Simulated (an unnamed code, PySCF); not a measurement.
Bond stretch in SMILES CF, singlet. The C1–H5 bond (C1 also carries F, H, H; H5 carries nothing else) is varied alone, starting from the PBE0/def2-TZVP optimised geometry.

Levels of theory: RKS-PBE = restricted PBE/cc-pVDZ (PySCF); UKS-PBE = unrestricted PBE/cc-pVDZ (PySCF); RKS-CAM-B3LYP = restricted CAM-B3LYP/cc-pVDZ in PySCF 2.14.0; MRCISD+Q = FIC MRCISD+Q on CASSCF(2,2)/cc-pVDZ, frozen core in the unnamed code.

Energies relative to the lowest point of each curve near equilibrium, in mEh; the last columns give the difference from MRCISD+Q:

```csv
R / Å,RKS-PBE,UKS-PBE,RKS-CAM-B3LYP,MRCISD+Q,RKS-PBE − MRCISD+Q,UKS-PBE − MRCISD+Q,RKS-CAM-B3LYP − MRCISD+Q
0.87,55.5,55.5,52.9,55.2,0.2,0.2,-2.3
0.92,31.1,31.1,29.1,30.6,0.5,0.5,-1.5
0.98,12.9,12.9,11.4,12.3,0.6,0.6,-0.8
1.03,4.4,4.4,3.5,3.9,0.5,0.5,-0.4
1.06,1.6,1.6,1.1,1.2,0.3,0.3,-0.2
1.09,0.1,0.1,0.0,0.0,0.1,0.1,0.0
1.13,0.0,0.0,0.4,0.2,-0.2,-0.2,0.2
1.16,1.0,1.0,1.7,1.5,-0.5,-0.5,0.3
1.18,2.1,2.1,3.1,2.8,-0.7,-0.7,0.3
1.27,10.2,10.2,12.5,12.0,-1.7,-1.7,0.6
1.34,19.1,19.1,22.4,21.7,-2.6,-2.6,0.7
1.48,39.7,39.7,45.4,44.1,-4.3,-4.3,1.3
1.65,66.0,66.0,74.7,71.8,-5.8,-5.8,2.9
1.79,86.5,86.5,98.0,92.7,-6.1,-6.1,5.3
1.93,105.4,105.4,119.6,110.8,-5.4,-5.4,8.9
2.20,136.2,136.2,156.1,137.2,-1.0,-1.0,18.9
2.41,155.4,151.5,179.9,150.6,4.8,0.9,29.2
2.65,173.1,160.6,202.7,160.2,12.9,0.4,42.5
3.00,192.1,166.2,229.0,167.1,25.0,-0.9,61.9
3.28,202.9,168.0,245.3,169.5,33.4,-1.5,75.9
3.85,216.7,169.2,269.1,171.1,45.6,-1.9,98.1
```

RKS-PBE is furthest from MRCISD+Q at 3.85 (45.6 mEh, above); its mean absolute difference over the points is 7.3 mEh.

UKS-PBE is furthest from MRCISD+Q at 1.79 (-6.1 mEh, below); its mean absolute difference over the points is 1.7 mEh.

RKS-CAM-B3LYP is furthest from MRCISD+Q at 3.85 (98.1 mEh, above); its mean absolute difference over the points is 16.8 mEh.

At the longest distance RKS-PBE, RKS-CAM-B3LYP leaves fractional charges on the fragments, a sign of delocalisation error or of the restricted form. The restricted form behind RKS-PBE, RKS-CAM-B3LYP keeps the bonding electrons paired and can't separate into open-shell fragments. The unrestricted determinant behind UKS-PBE is spin-contaminated at 2.20 to 3.85 Å (<S²> up to 1.0, against 0.00 for a pure singlet).
